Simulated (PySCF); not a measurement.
Si(AsH2)(F)2(Me) (CH₅AsF₂Si), SMILES C[Si](F)(F)[AsH2]. The structure is a stationary point at PBE-D3(BJ)/def2-SVP. The structure was generated by enumeration, and PubChem lists no compound with its InChIKey, so it may never have been made.

Level of theory: PBE-D3(BJ)/def2-SVP run with PySCF 2.14.0.

Harmonic wavenumbers (cm⁻¹): 95, 135, 136, 145, 210, 215, 291, 391, 566, 615, 698, 749, 768, 855, 923, 952, 1221, 1372, 1376, 2116, 2132, 2981, 3084, 3091. Rotational constants (GHz): 3.514, 1.322, 1.304; symmetry number 1.

Task: Work out the zero-point energy and the ideal-gas rigid-rotor harmonic-oscillator thermochemistry at 298.15 K and 1 atm.

Result: ZPE = ½ Σ hcν = ½ × 25118 cm⁻¹ = 35.91 kcal/mol. H − E(el) = 41.66 kcal/mol. Entropy in cal/(mol K): translation 41.08, rotation 28.36, vibration 20.75, total 90.20. G − E(el) = 14.76 kcal/mol. Cp = 28.75 cal/(mol K). Modes under 150 cm⁻¹ make the vibrational entropy uncertain.
